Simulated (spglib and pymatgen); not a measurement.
```
CELL_PARAMETERS angstrom
      3.97609     0.00000     0.00000
     -1.98805     3.44339     0.00000
      0.00000     0.00000    16.90162
ATOMIC_POSITIONS crystal
  Dy 0.00000 0.00000 0.60441
  Dy 0.00000 0.00000 0.39559
  Dy 0.00000 0.00000 0.10441
  Dy 0.00000 0.00000 0.89559
  Co 0.66667 0.33333 0.00406
  Co 0.33333 0.66667 0.99594
  Co 0.33333 0.66667 0.50406
  Co 0.66667 0.33333 0.49594
  I  0.66667 0.33333 0.75000
  I  0.33333 0.66667 0.25000
```

Problem. Give the reciprocal lattice vectors (with 2π) and the volume of the Brillouin zone.

Solution. rows in 1/Å:
```
1.5802  0.9124  0.0000
0.0000  1.8247  0.0000
0.0000  0.0000  0.3718
```

Zone volume 1.072 Å⁻³.

Problem. Reduce the Γ-centred 7×7×2 Monkhorst–Pack mesh by symmetry and time reversal: how many points are left?

Solution. 16 of 98.

Coordinates from mp-1206614 of the Materials Project (computed, not measured). Worked out with spglib and pymatgen to 0.01 Å.
